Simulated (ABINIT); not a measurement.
## A self-consistent single point of Na3CuO2 (Ibam, 12 atoms in the cell) with ABINIT

Computed with LDA (PW92), PAW (JTH v2.0 LDA PAW) (plane waves; ABINIT).

Input as run:

```
# Na3CuO2, JTH v2.0 LDA PAW
pp_dirpath "./"
pseudos "Na.LDA_PW-JTH.xml, Cu.LDA_PW-JTH.xml, O.LDA_PW-JTH.xml"
acell 3*1.0
rprim
        -5.0730208042   10.0404569406    5.7125910521
         5.0730208042  -10.0404569406    5.7125910521
         5.0730208042   10.0404569406   -5.7125910521
natom 12
ntypat 3
znucl 11 29 8
typat 1 1 1 1 1 1 2 2 3 3 3 3
xcart
         2.6845270000    2.7932455153    1.5114865000
        -0.0000000000    2.5199354847    1.5114865000
         0.0000000000    2.5199354847    4.5344595000
         2.6845270000    2.7932455153   -1.5114865000
         2.6845270000   -0.0000000000    1.5114865000
        -0.0000000000    5.3131810000    1.5114865000
         0.0000000000    0.0000000000    0.0000000000
         0.0000000000    0.0000000000    3.0229730000
         1.3393642108    6.6337190057    0.0000000000
         1.3451627892   -1.3205380057    3.0229730000
         1.3393642108    3.9926429943    3.0229730000
         1.3451627892    1.3205380057    0.0000000000
      Angstrom
ecut 60 Ry
pawecutdg 120 Ry
pawxcdev 0
occopt 7
tsmear 0.05 eV
nband 72
kptopt 1
ngkpt 3 3 3
nshiftk 1
shiftk 0.5 0.5 0.5
nstep 100
tolvrs 1.0e-10
prtwf 0
prtden 0
```

Output (repeated stretches shortened):

```
 Symmetries : space group Ib a m (# 72); Bravais oI (body-center ortho.)

 -outvars: echo values of preprocessed input variables --------
            acell      1.0000000000E+00  1.0000000000E+00  1.0000000000E+00 Bohr
             ecut      3.00000000E+01 Hartree
              ixc       -1012
         kptrlatt        3    0    0      0    3    0      0    0    3
          kptrlen      3.04381248E+01
            natom          12
            nband          72
            ngfft          64      64      64
          ngfftdg          90      90      90
             nkpt           8
            nstep         100
             nsym           8
           ntypat           3
           occopt           7
        pawecutdg      6.00000000E+01 Hartree
         pawxcdev           0
            rprim     -5.0730208042E+00  1.0040456941E+01  5.7125910521E+00
                       5.0730208042E+00 -1.0040456941E+01  5.7125910521E+00
                       5.0730208042E+00  1.0040456941E+01 -5.7125910521E+00
           shiftk      5.00000000E-01  5.00000000E-01  5.00000000E-01
          spgroup          72
           tolvrs      1.00000000E-10
           tsmear      1.83746627E-03 Hartree
            typat      1  1  1  1  1  1  2  2  3  3  3  3
           useylm           1
             xred      5.1286000115E-01  7.5000000109E-01  7.6286000005E-01
                       4.8714000104E-01  2.5000000109E-01  2.3713999995E-01
                       9.8714000104E-01  7.5000000109E-01  2.3713999995E-01
                       1.2860001149E-02  2.5000000109E-01  7.6286000005E-01
                       2.5000000109E-01  7.5000000109E-01  5.0000000000E-01
                       7.5000000109E-01  2.5000000109E-01  5.0000000000E-01
                       1.0944119500E-09  1.0944119500E-09  0.0000000000E+00
                       5.0000000109E-01  5.0000000109E-01  0.0000000000E+00
   [... lines left out ...]
                       8.7573000056E-01  7.4946000108E-01  6.2518999945E-01
                       1.2427000163E-01  2.5054000110E-01  3.7481000055E-01
            znucl       11.00000   29.00000    8.00000

== DATASET  1 ==================================================================

 Real(R)+Recip(G) space primitive vectors, cartesian coordinates (Bohr,Bohr^-1):
 R(1)= -5.0730208 10.0404569  5.7125911  G(1)=  0.0000000  0.0497985  0.0875260
 R(2)=  5.0730208-10.0404569  5.7125911  G(2)=  0.0985606  0.0000000  0.0875260
 R(3)=  5.0730208 10.0404569 -5.7125911  G(3)=  0.0985606  0.0497985  0.0000000
 Unit cell volume ucvol=  1.1638935E+03 bohr^3
 Angles (23,13,12)=  1.32582304E+02  7.45364042E+01  1.26155409E+02 degrees

 Coarse grid specifications (used for wave-functions):

 getcut: wavevector=  0.0000  0.0000  0.0000  ngfft=  64  64  64
         ecut(hartree)=     30.000   => boxcut(ratio)=   2.05765

 Fine grid specifications (used for densities):

 getcut: wavevector=  0.0000  0.0000  0.0000  ngfft=  90  90  90
         ecut(hartree)=     60.000   => boxcut(ratio)=   2.04606

   2.26823541E+04                                ecore*ucvol(ha*bohr**3)

_setup2: Arith. and geom. avg. npw (full set) are    9132.074    9132.061
--- !BeginCycle
solver: {iscf: 17, nstep: 100, nline: 4, wfoptalg: 10, }
tolerances: {tolvrs: 1.00E-10, }
...

     iter   Etot(hartree)      deltaE(h)  residm     nres2
 ETOT  1  -721.80696617040    -7.218E+02 3.500E+01 5.396E+02
 ETOT  2  -750.90909409285    -2.910E+01 7.121E-01 1.538E+03
 ETOT  3  -749.65066961343     1.258E+00 5.026E-01 3.632E+02
 ETOT  4  -749.36676741654     2.839E-01 9.774E-02 1.101E+02
 ETOT  5  -749.31466853356     5.210E-02 6.975E-02 7.194E+01
 ETOT  6  -749.24516103145     6.951E-02 1.783E-01 1.781E+01
   [... 10 lines left out ...]
 ETOT 17  -749.22192901869     2.183E-11 4.937E-04 1.035E-08
 ETOT 18  -749.22192901866     2.899E-11 1.333E-04 2.040E-09
 ETOT 19  -749.22192901868    -1.444E-11 3.053E-04 6.832E-10
 ETOT 20  -749.22192901866     1.410E-11 6.084E-05 1.154E-10
 ETOT 21  -749.22192901868    -1.558E-11 8.302E-05 8.464E-12
 At SCF step   21       nres2   =  8.46E-12 < tolvrs=  1.00E-10 =>converged.

 Cartesian components of stress tensor (hartree/bohr^3)
  sigma(1 1)=  2.54278724E-04  sigma(3 2)=  0.00000000E+00
  sigma(2 2)=  2.55954038E-04  sigma(3 1)=  0.00000000E+00
  sigma(3 3)=  2.07609746E-04  sigma(2 1)=  0.00000000E+00

 ----iterations are completed or convergence reached----

 reduced coordinates (array xred) for   12 atoms
       0.512860001149      0.750000001094      0.762860000054
       0.487140001040      0.250000001094      0.237139999946
       0.987140001040      0.750000001094      0.237139999946
       0.012860001149      0.250000001094      0.762860000054
       0.250000001094      0.750000001094      0.500000000000
       0.750000001094      0.250000001094      0.500000000000
       0.000000001094      0.000000001094      0.000000000000
       0.500000001094      0.500000001094      0.000000000000
       0.624270001633      0.249460001085      0.873730000529
       0.375730000555      0.750540001104      0.126269999471
       0.875730000555      0.749460001085      0.625189999451
       0.124270001633      0.250540001104      0.374810000549
 cartesian forces (eV/Angstrom) at end:
    1      0.00000000000000     0.11263178423390    -0.00000000000000
    2      0.00000000000000    -0.11263178423390     0.00000000000000
    3     -0.00000000000000    -0.11263178423390    -0.00000000000000
    4      0.00000000000000     0.11263178423390     0.00000000000000
    5      0.00000000000000     0.00000000000000     0.00000000000000
    6      0.00000000000000     0.00000000000000     0.00000000000000
    7      0.00000000000000    -0.00000000000000     0.00000000000000
    8      0.00000000000000    -0.00000000000000     0.00000000000000
    9      0.40986681723060    -0.28551884037426     0.00000000000000
   10     -0.40986681723060     0.28551884037426    -0.00000000000000
   11      0.40986681723060     0.28551884037426    -0.00000000000000
   12     -0.40986681723060    -0.28551884037426     0.00000000000000
 frms,max,avg= 1.7068416E-01 4.0986682E-01   0.000E+00  0.000E+00  0.000E+00 e/A
   [... lines left out ...]
 Fermi (or HOMO) energy (hartree) =   0.07660   Average Vxc (hartree)=  -0.34683
   [... lines left out ...]
   2.00000    2.00000    2.00000    2.00000    2.00000    2.00000    2.00000    2.00000
   2.00000    2.00000    2.00000    2.00000    2.00000    2.00000    2.00000    2.00000
   2.00000    2.00000    2.00000    2.00000    2.00000    2.00000    2.00000    2.00000
   2.00000    2.00000    2.00000    2.00000    2.00000    2.00000    2.00000    2.00000
   2.00000    2.00000    0.00000    0.00000    0.00000    0.00000    0.00000    0.00000
   0.00000    0.00000    0.00000    0.00000    0.00000    0.00000    0.00000    0.00000
 prteigrs : prtvol=0 or 1, do not print more k-points.

--- !EnergyTerms
comment             : Components of total free energy in Hartree
kinetic             :  1.06276606250777E+02
hartree             :  2.42032045724701E+02
xc                  : -3.27331203880167E+01
Ewald energy        : -3.69237547744049E+02
psp_core            :  1.94883413662091E+01
local_psp           : -5.71295784454161E+02
spherical_terms     : -1.43752470273363E+02
internal            : -7.49221929517902E+02
'-kT*entropy'       : -7.55696961535116E-18
total_energy        : -7.49221929517902E+02
total_energy_eV     : -2.03873655204415E+04
...

-Cartesian components of stress tensor (GPa)         [Pressure= -7.0399E+00 GPa]
- sigma(1 1)=  7.48113710E+00  sigma(3 2)=  0.00000000E+00
- sigma(2 2)=  7.53042652E+00  sigma(3 1)=  0.00000000E+00
- sigma(3 3)=  6.10808859E+00  sigma(2 1)=  0.00000000E+00

 Calculation completed.
```

The run converged in 21 iterations.

The starting cell comes from a database of computed structures (which also holds hypothetical and non-ambient phases and stackings), without a prior relaxation at this level. Its lattice was rescaled by a random factor within 2.5 % of one. With a pressure of about -7 GPa the cell is away from its equilibrium volume at this level.

Cost on one core of a shared machine: roughly 10 min.
